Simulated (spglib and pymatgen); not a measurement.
# Ge₂RuC₄(Cl₃O₂)₂ in P2₁/c

```cif
data_C8Cl12Ge4O8Ru2
_chemical_formula_sum 'Ge4 Ru2 C8 Cl12 O8'
_space_group_name_H-M_alt 'P21/c'
_space_group_IT_number 14
_space_group_name_Hall '-P 2ybc'
_cell_length_a 8.66073
_cell_length_b 10.35020
_cell_length_c 12.21208
_cell_angle_alpha 90.000
_cell_angle_beta 129.918
_cell_angle_gamma 90.000
loop_
_atom_site_label
_atom_site_type_symbol
_atom_site_symmetry_multiplicity
_atom_site_Wyckoff_symbol
_atom_site_fract_x
_atom_site_fract_y
_atom_site_fract_z
_atom_site_occupancy
Ge1 Ge 4 e 0.21870 0.83080 0.00550 1
Ru1 Ru 2 a 0.00000 0.00000 0.00000 1
C1 C 4 e 0.20290 0.01740 0.20950 1
C2 C 4 e 0.13690 0.36590 0.47460 1
Cl1 Cl 4 e 0.87290 0.37040 0.01940 1
Cl2 Cl 4 e 0.75680 0.14570 0.16110 1
Cl3 Cl 4 e 0.46580 0.33230 0.29910 1
O1 O 4 e 0.31970 0.02700 0.33140 1
O2 O 4 e 0.21550 0.28870 0.45830 1
```

Question: Do the factor-group analysis of the Γ-point phonons.

Answer: Point group 2/m, 34 atoms in the primitive cell, 102 modes. Γ = 24Ag + 24Bg + 27Au + 27Bu. Acoustic: Au + 2Bu. IR active: 26Au + 25Bu. Raman active: 24Ag + 24Bg. Silent: none. (Labels as in phonopy's character tables, standard setting.)

Structure: Materials Project mp-1201091, relaxed with DFT. By spglib and pymatgen, symprec 0.01 Å.
